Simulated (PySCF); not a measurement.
Si(H)2(vinyl)2 (C4H8Si), SMILES C([SiH2]C=C)=C.

Coordinates come from a B3LYP-D3(BJ)/def2-SVP optimisation. Other conformers were not sampled.

Level of theory: PySCF with PBE0/def2-TZVP.

Symmetry labels are those of the subgroup C2 that the program uses (full group C2).

Computed valence orbital energies around the gap with their symmetry:
| orbital | symmetry | energy (eV) |
|---|---|---|
| HOMO−7 | A | -12.40 |
| HOMO−6 | B | -11.44 |
| HOMO−5 | A | -11.20 |
| HOMO−4 | B | -9.49 |
| HOMO−3 | A | -9.21 |
| HOMO−2 | B | -8.82 |
| HOMO−1 | A | -7.97 |
| HOMO | B | -7.78 |
| LUMO | A | -0.72 |
| LUMO+1 | B | -0.17 |
| LUMO+2 | B | 1.34 |
| LUMO+3 | A | 1.46 |
